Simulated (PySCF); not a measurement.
Gas-phase reaction: 3 SnO + FO + 3 H → 2 SnO₂ + SnH₃F

Energies from PySCF, thermal terms from the rigid-rotor harmonic-oscillator model, ideal gas at 1 bar. † marks an energy on the PBE0/def2-TZVP geometry and frequencies. Open shells (unrestricted): FO (multiplicity 2), H (multiplicity 2); the rest are closed-shell singlets. Spin-orbit splitting is ignored; it lowers the true energy and changes the entropy of FO. B3LYP is the form with VWN-RPA correlation. Sn: scalar-relativistic def2 core potential, no spin-orbit coupling. SnO₂, SnH₃F: computed as isolated molecules; such fragments, hydroxides, amides, oligomers or adducts are transient or little studied in the gas.

ωB97X-V/def2-TZVP† gives ΔH°(298 K) = -927 kJ.

**Question.** What do M06-2X/def2-TZVP†, PBE/def2-TZVP†, B3LYP/def2-TZVP† give?

**Answer.** M06-2X/def2-TZVP†: -959 kJ; PBE/def2-TZVP†: -889 kJ; B3LYP/def2-TZVP†: -880 kJ. For scale, ΔH°(298 K) is -927 kJ at this level, -911 kJ at ωB97M-V/def2-TZVP†, and runs from -1036 to -677 kJ over the 18 levels computed.
